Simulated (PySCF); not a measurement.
Gas-phase reaction: H3SiPH2 + 4 P = 5 PH + Si

Computed with PySCF and rigid-rotor harmonic-oscillator thermochemistry at 1 bar. † marks an energy on the PBE0/def2-TZVP geometry and frequencies; other levels use their own. CCSD(T) freezes the core. 6-31G* has spherical d functions here. Open shells (unrestricted): P (multiplicity 4), PH (multiplicity 3), Si (multiplicity 3); the rest are closed-shell singlets. Spin-orbit splitting is ignored; it lowers the true energy and changes the entropy of Si. CCSD(T) isn't extrapolated to the basis-set limit.

HF/6-31G* gives ΔH°(298 K) = 332 kJ.

Task: What do CCSD(T)/def2-SVP†, BLYP/def2-TZVP†, ωB97M-V/def2-TZVP† give?

Result: CCSD(T)/def2-SVP†: 364 kJ; BLYP/def2-TZVP†: 246 kJ; ωB97M-V/def2-TZVP†: 321 kJ. For scale, ΔH°(298 K) is 332 kJ at this level, 321 kJ at ωB97M-V/def2-TZVP†, and runs from 223 to 402 kJ over the 20 levels computed († marks an energy on the PBE0/def2-TZVP geometry).
